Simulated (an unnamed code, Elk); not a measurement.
An Elk input for a self-consistent single point of LiMg (P1, 2 atoms in the cell) (DFT, PBEsol, all-electron FP-LAPW, Elk's shipped species files, default APW+lo basis):

```
tasks
  0

xctype
  22

rgkmax
  7.0

stype
  0

swidth
  0.00367493

avec
    2.9210438649    1.6864654617    9.6017985947
   -2.9210438649    1.6864654617    9.6017985947
    0.0000000000   -3.3729309234    9.6017985947

sppath
  './'

atoms
  2   : nspecies
  'Li.in'   : spfname
  1   : natoms; atposl, bfcmt below
  -0.0241620000  -0.0028540000  0.0171540000    0.0 0.0 0.0
  'Mg.in'   : spfname
  1   : natoms; atposl, bfcmt below
  0.5241620000  0.5028540000  0.4828460000    0.0 0.0 0.0

ngridk
  9 9 9
```

Q: Give the unnamed-code input for the same structure, mesh, smearing and functional.

A: One input that does it (others would too):

Input for the unnamed code:
```yaml
crystal:
  lattice:
    - [1.54575000, 0.89243900, 5.08105300]
    - [-1.54575000, 0.89243900, 5.08105300]
    - [0.00000000, -1.78487800, 5.08105300]
  atoms:
    - { symbol: Li, position_ang: [-0.03293684, -0.05472793, -0.05010934] }
    - { symbol: Mg, position_ang: [0.03293684, 0.05472793, 7.67168884] }
kpoints:
  mp_grid:
    grid: [9, 9, 9]
hamiltonian:
  xc: pbesol
  pseudopotentials:
    paw: { folder: ./paw }
    kind: paw
scf:
  occupations:
    method: gaussian
    width: 0.1 eV
output:
  forces: true
  eigenvalues: true
  stress: true
```

Basis, cutoffs, solver keys and any potentials are the target program's own. This input uses DFT, PBEsol, plane waves, PAW files made with PBE.

The starting cell comes from a database of computed structures (which also holds hypothetical and non-ambient phases and stackings), without a prior relaxation at this level. Its atoms were displaced at random from the sites of space group no. 166.
